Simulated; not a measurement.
# RbGdSe2: how far a computed U hangs on its recipe

Wanted: U for Gd in RbGdSe2 without fitting to experiment, with its cost and its spread between recipes.

Method: functionals named at each step; plane waves, U on orthogonalised atomic orbitals unless named otherwise, collinear spin, no spin–orbit coupling.

This is a report of a sequence of runs, with most program output left out.

## 1. Starting point

The structure is trigonal, space group R-3m (No. 166). The conventional cell has a = 4.247 Å, b = 4.247 Å, c = 23.689 Å, α = 90.00°, β = 90.00°, γ = 120.00°. Rb has 6 Se at 3.41 Å nearest. Gd has 6 Se at 2.91 Å nearest. Se has 3 Gd at 2.91 Å and 3 Rb at 3.41 Å nearest. Farther neighbours and most contacts between anions are not listed.

## 2. Choosing the state

The response depends on the magnetic state, so a state is chosen first, with a typed U.

2 starts were run under PBE with U = 6.12 eV on Gd f, ortho-atomic projectors; the lowest per atom is taken, and its run is shown. Energies are taken at zero occupation width.

The input, input.yaml:

```yaml
crystal:
  lattice:
    - [2.12365, 1.226089899, 7.896333333]
    - [-2.12365, 1.226089899, 7.896333333]
    - [0.0, -4.904359596, 15.792666666]
  atoms:
    - { symbol: Rb, position: [0.0, 0.0, 0.0] }
    - { symbol: Rb, position: [0.0, 0.0, 0.5] }
    - { symbol: Gd, position: [0.5, 0.5, 0.25], spin: 7.0 }
    - { symbol: Gd, position: [0.5, 0.5, 0.75], spin: -7.0 }
    - { symbol: Se, position: [0.23314, 0.23314, 0.11657] }
    - { symbol: Se, position: [0.23314, 0.23314, 0.61657] }
    - { symbol: Se, position: [0.76686, 0.76686, 0.38343] }
    - { symbol: Se, position: [0.76686, 0.76686, 0.88343] }
magnetization:
  spin_polarized: true
kpoints:
  mp_grid: { grid: [7, 7, 4] }
hamiltonian:
  xc: pbe
  hubbard:
    sites: [{ species: Gd, l: f, u_eff: 6.12 }]
    projectors: ortho-atomic
scf:
  occupations: { method: fermi_dirac, width: 0.05 }
output:
  eigenvalues: true
  write_density: true
  write_potential: true
  elf: true
  volumetric_format: npy
```

The run is started by

```
$ dft run input.yaml --threads 4 --pin off --max-ram 8192MiB --backend cpu --events-out ev --progress --plain --runs-dir out
```

Elapsed: 31 s, on 4 threads of Arm Neoverse V2, shared host; peak memory 2.1 GiB.

| start | atoms | final state | energy (meV an atom) |
| --- | --- | --- | --- |
| parallel + | 4 | ferromagnetic | 0.3 |
| compensated q=(0,0,1/2) +− | 8 | antiferromagnetic | 0.0 |

Spin moment in the sphere by atom:

| atom | spin moment in the sphere (μB) |
| --- | --- |
| Rb1 | 0.00 |
| Rb2 | 0.00 |
| Gd3 | 7.02 |
| Gd4 | -7.02 |
| Se5 | -0.01 |
| Se6 | 0.01 |
| Se7 | -0.01 |
| Se8 | 0.01 |

Spin density of the compensated q=(0,0,1/2) +− start:

Spin density in the ac plane at fractional y = 0.000, with atoms of Rb within 0.2 Å of it.

Ten even steps from '0' (-4.42 × 1e-3 e/Å³) to '9' (4.42 × 1e-3 e/Å³), each cell a mean:
```
45545555654444444444454
45554455676543333344444
44455445567886432233444
44444445555689985322334
34444444455556789753223
23454444445555545666432
22346765555554444444443
33223589976555544444444
44332235899865554544444
44443322346887655455544
44444433333456665544554
44544444444445555554455
54454444345555555555545
54445544323456666655555
55544554432113567766555
55555554444310014677665
65555555544443210246776
76545555554444454333567
77653234444445555555556
66776410023444455555555
55667764100134445455555
55556677653112344544455
45555566666543334455445
55455555555554444445544
```
Columns run along a (8.3 Å), rows up along c (16.5 Å). Atoms in or near the plane, at fractional coordinates: Rb at (0.00, 0.00), Rb at (0.00, 0.50).

## 3. PBE

A run without U, to see what the plain functional makes of this start.

The input, input.yaml:

```yaml
crystal:
  lattice:
    - [2.12365, 1.226089899, 7.896333333]
    - [-2.12365, 1.226089899, 7.896333333]
    - [0.0, -4.904359596, 15.792666666]
  atoms:
    - { symbol: Rb, position: [0.0, 0.0, 0.0] }
    - { symbol: Rb, position: [0.0, 0.0, 0.5] }
    - { symbol: Gd, position: [0.5, 0.5, 0.25], spin: 7.7 }
    - { symbol: Gd, position: [0.5, 0.5, 0.75], spin: -7.7 }
    - { symbol: Se, position: [0.23314, 0.23314, 0.11657] }
    - { symbol: Se, position: [0.23314, 0.23314, 0.61657] }
    - { symbol: Se, position: [0.76686, 0.76686, 0.38343] }
    - { symbol: Se, position: [0.76686, 0.76686, 0.88343] }
magnetization:
  spin_polarized: true
kpoints:
  mp_grid: { grid: [8, 8, 4] }
hamiltonian:
  xc: pbe
scf:
  occupations: { method: fermi_dirac, width: 0.05 }
output:
  eigenvalues: true
```

It took 37 s on 4 threads; peak memory 2.1 GiB.

Read from the output:

| Property | Result |
| --- | --- |
| magnetization | 0 μB |
| final state | antiferromagnetic |
| largest moment | 6.905 μB |

## 4. Another input

The input is changed on purpose, to see how the run answers a poor choice.

input.yaml, as its differences from that of step 3:

```diff
@@ -22,2 +22,3 @@
   occupations: { method: fermi_dirac, width: 0.05 }
+  max_iter: 2
 output:
```

It took 20 s on 4 threads; peak memory 2 GiB.

The program's message: “Error: did not converge after 2 iterations: dr2 = 3.90e0 (threshold 1.00e-7), under the density mixer `msr1`, which `scf.mixing.algorithm: auto` chose by the deck's other keys (type `scf.mixing.algori …”

The fault put into the input: too few SCF iterations (scf.max_iter = 2).

## 5. PBE, one cell

The cheapest recipe shifts the site in the one cell.

input.yaml, as its differences from that of step 4:

```diff
@@ -17,8 +17,10 @@
 kpoints:
-  mp_grid: { grid: [8, 8, 4] }
+  mp_grid: { grid: [5, 5, 3] }
 hamiltonian:
   xc: pbe
+  hubbard:
+    sites: [{ species: Gd, l: f, u_eff: linear-response }]
+    projectors: ortho-atomic
 scf:
   occupations: { method: fermi_dirac, width: 0.05 }
-  max_iter: 2
 output:
```

The job ended after 62 s (4 threads; peak memory 1.5 GiB).

Bare and screened response, and U:

| site | electrons | χ₀ (1/eV) | χ (1/eV) | U (eV) |
| --- | --- | --- | --- | --- |
| Gd3 | 7.146 | -0.1210 | -0.07935 | 4.34 |
| Gd4 | 7.146 | -0.1210 | -0.07935 | 4.34 |

For Gd3 the on-site elements alone give 1/χ₀ − 1/χ = 4.34 eV, the inverses of the full matrices 4.34 eV, and the program reports 4.34 eV. The state, moments and gap printed next belong to the closing SCF at this U.

Read from the output:

| Quantity | Value |
| --- | --- |
| magnetization | 0 μB |
| final state | antiferromagnetic |
| largest moment | 7.001 μB |

U on Gd is 4.34 eV. All images of the site are shifted together here, so the value is not converged.

## 6. PBE, q-mesh 2×2×1

A mesh of wavevectors stands for a supercell in which the shifted site is farther from its images.

input.yaml, as its differences from that of step 5:

```diff
@@ -17,3 +17,3 @@
 kpoints:
-  mp_grid: { grid: [5, 5, 3] }
+  mp_grid: { grid: [6, 6, 3] }
 hamiltonian:
@@ -23,2 +23,3 @@
     projectors: ortho-atomic
+    lr: { qmesh: [2, 2, 1] }
 scf:
```

Wall time 5.4 min (4 threads); peak memory 4.2 GiB; 21 min of CPU time.

Site by site:

| site | electrons | χ₀ (1/eV) | χ (1/eV) | U (eV) |
| --- | --- | --- | --- | --- |
| Gd3 | 7.146 | -0.1244 | -0.08034 | 4.41 |
| Gd4 | 7.146 | -0.1244 | -0.08034 | 4.41 |

For Gd3 the on-site elements alone give 1/χ₀ − 1/χ = 4.41 eV, the inverses of the full matrices 4.40 eV, and the program reports 4.41 eV. The state, moments and gap printed next belong to the closing SCF at this U.

Read from the output:

* magnetization: 0 μB
* final state: antiferromagnetic
* largest moment: 7.002 μB

U on Gd is 4.41 eV here against 4.34 eV (+2 %) in the run that differs in the way the response is sampled and in its k-mesh (PBE, one cell), at 5.3 times its CPU time.

## 7. PBE, shifted q-mesh 2×2×1

A mesh of wavevectors stands for a supercell in which the shifted site is farther from its images; shifted off q = 0, it leaves out the wavevector at which all images move together.

input.yaml, as its differences from that of step 6:

```diff
@@ -17,3 +17,3 @@
 kpoints:
-  mp_grid: { grid: [6, 6, 3] }
+  mp_grid: { grid: [8, 8, 4] }
 hamiltonian:
@@ -23,3 +23,3 @@
     projectors: ortho-atomic
-    lr: { qmesh: [2, 2, 1] }
+    lr: { qmesh: [2, 2, 1], qmesh_shift: [0.5, 0.5, 0.5] }
 scf:
```

Wall time 13 min (4 threads); peak memory 7.5 GiB.

The run was stopped unfinished when the time set aside for it ran out, so what it printed is not taken as a result.

## 8. PBE, one cell, self-consistent

The one-shot value comes from a state without U, which may be far from the corrected one. Cycling feeds each U back until it stands.

input.yaml, as its differences from that of step 7:

```diff
@@ -17,3 +17,3 @@
 kpoints:
-  mp_grid: { grid: [8, 8, 4] }
+  mp_grid: { grid: [5, 5, 3] }
 hamiltonian:
@@ -21,5 +21,5 @@
   hubbard:
-    sites: [{ species: Gd, l: f, u_eff: linear-response }]
+    sites: [{ species: Gd, l: f, u_eff: self-consistent }]
     projectors: ortho-atomic
-    lr: { qmesh: [2, 2, 1], qmesh_shift: [0.5, 0.5, 0.5] }
+    lr: { max_cycles: 12 }
 scf:
```

Wall time 6.1 min (4 threads); peak memory 1.5 GiB.

U by cycle:

| cycle | U put in (eV) | largest change (eV) |
| --- | --- | --- |
| 1 | 0 | 4.3 |
| 2 | 4.34 | 2.0 |
| 3 | 2.33 | 1.1 |
| 4 | 3.40 | 0.55 |
| 5 | 2.85 | 0.29 |
| 6 | 3.14 | 0.15 |
| 7 | 2.99 | 0.079 |
| 8 | 3.06 | 0.041 |
| 9 | 3.02 | 0.021 |
| 10 | 3.05 | 0.011 |
| 11 | 3.04 | 0.0058 |

Bare and screened response, and U:

| site | electrons | χ₀ (1/eV) | χ (1/eV) | U (eV) |
| --- | --- | --- | --- | --- |
| Gd3 | 7.066 | -0.04186 | -0.03713 | 3.04 |
| Gd4 | 7.066 | -0.04186 | -0.03713 | 3.04 |

For Gd3 the on-site elements alone give 1/χ₀ − 1/χ = 3.04 eV, the inverses of the full matrices 3.04 eV, and the program reports 3.04 eV. The state, moments and gap printed next belong to the closing SCF at this U.

Read from the output:

```
magnetization  : 0 μB
final state    : antiferromagnetic
largest moment : 6.983 μB
```

U on Gd is 3.04 eV here against 4.34 eV (-30 %) in the run that differs in self-consistency alone (PBE, one cell), at 6.0 times its CPU time. Both come from one cell, whose images are shifted too.

## 9. Comparison

3 further runs (PBE, q-mesh 2×2×1, with V, PBE, q-mesh 2×2×1, with ligand U and PBE, q-mesh 2×2×1) did not converge, ran out of time or were refused, and are not shown.

| run | k-mesh | state of the response | U(Gd) (eV) | largest moment at that U (μB) | CPU time |
| --- | --- | --- | --- | --- | --- |
| PBE | 8×8×4 | - | 0 | 6.91 | 2.4 min |
| PBE, one cell | 5×5×3 | chosen order | 4.34 | 7.00 | 4 min |
| PBE, q-mesh 2×2×1 | 6×6×3 | chosen order | 4.41 | 7.00 | 21 min |
| PBE, one cell, self-consistent | 5×5×3 | chosen order | 3.04 | 6.98 | 24 min |

## 10. Summary of results

```json
{"U(Gd), one-shot value on the finest mesh": "4.41 eV", "U(Gd), self-consistent (one cell)": "3.04 eV", "range of U(Gd) over these recipes": "3.04 to 4.41 eV"}
```

What this shows: Linear response puts U for Gd in RbGdSe2 at 4.4 eV (PBE, q-mesh 2×2×1), and the recipes tried spread from 3.0 to 4.4 eV. The cheapest one-shot value (PBE, one cell) is 4.34 eV and that on the finest mesh (PBE, q-mesh 2×2×1) 4.41 eV, -2 % apart, at 5.3 times the CPU time. Iterating U to self-consistency took 11 cycles and ends at 3.04 eV, against 4.34 eV in one shot on the same sampling. The magnetic states on which the responses were measured: chosen order; 2 starts finished among the 2 run to choose the order.

[Logs and program files are shortened in this print: banners, set-up blocks, solver, clock and traceback lines can be left out without a mark of their own.]

[Logs are printed without paths, hosts, clocks, repeated set-up lines and the standing remarks that a program may print on its own settings, such as how far it seeks lower states.]

[Hosts, paths, dates, database ids (printed as entryN), source tags and the programs' standing remarks are cut or masked in the printed files.]

[Where a cell is said to come from a database of computed structures, the database is the Materials Project.]
